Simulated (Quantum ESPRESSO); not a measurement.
Quadrupole interaction in BaPb2C2(O3F)2

```yaml
crystal:
  lattice:
    - [2.62438, 1.51519, 8.01714]
    - [-2.62438, 1.51519, 8.01714]
    - [0.00000, -3.03037, 8.01714]
  atoms:
    - { symbol: Ba, position: [0.00000, 0.00000, 0.00000] }
    - { symbol: Pb, position: [0.21656, 0.21656, 0.21656] }
    - { symbol: Pb, position: [0.78344, 0.78344, 0.78344] }
    - { symbol: C, position: [0.42981, 0.42981, 0.42981] }
    - { symbol: C, position: [0.57019, 0.57019, 0.57019] }
    - { symbol: O, position: [0.28768, 0.71651, 0.28768] }
    - { symbol: O, position: [0.71232, 0.28349, 0.71232] }
    - { symbol: O, position: [0.28768, 0.28768, 0.71651] }
    - { symbol: O, position: [0.71232, 0.71232, 0.28349] }
    - { symbol: O, position: [0.71651, 0.28768, 0.28768] }
    - { symbol: O, position: [0.28349, 0.71232, 0.71232] }
    - { symbol: F, position: [0.30982, 0.30982, 0.30982] }
    - { symbol: F, position: [0.69018, 0.69018, 0.69018] }
```
Geometry: a computed entry of the Materials Project; it was not checked against measured cells. It is BaPb2C2(O3F)2 in R-3m; whether this form has been observed was not checked. Stability against distortions was not tested. Forces on the atoms reach 0.25 eV/Å at this level.

Convention: |Vzz| is the largest principal value, η_Q = (Vxx − Vyy)/Vzz, |C_Q| = |eQVzz/h|. Cores are frozen. Against all-electron runs on small test molecules, this scheme's |Vzz| missed by +9 % on C, −2 to +6 % on O, −6 to +4 % (−29 % in KF) on F. Ba, Pb had no test against all-electron runs. Spin–orbit coupling is left out, a limit on Ba, Pb. Static lattice: thermal averaging is not included.

Quadrupole moments taken as inputs (sizes, barn, from the tables of PySCF and pymatgen): ¹³⁷Ba 0.245, ¹⁷O 0.0256.

Q: What do the calculations give at each independent site (field gradients by the PAW reconstruction of the field gradient on a scalar-relativistic PBE ground state (a modified build of Quantum ESPRESSO, JTH datasets), 22.5 Ha, k-mesh 5×5×5 through Γ)?

A: 
| site | site symmetry | Vzz (a.u.) | η_Q | ∣C_Q∣ (MHz) |
|---|---|---|---|---|
| Ba (atom 1) | -3m | -0.522 | 0.00 | 30.1 (¹³⁷Ba) |
| Pb (atoms 2, 3) | 3m | -1.636 | 0.00 | – |
| C (atoms 4, 5) | 3m | 0.361 | 0.00 | – |
| O (atoms 6, 7, 8, 9, 10, 11) | m | 1.111 | 0.68 | 6.68 (¹⁷O) |
| F (atoms 12, 13) | 3m | 0.626 | 0.00 | – |
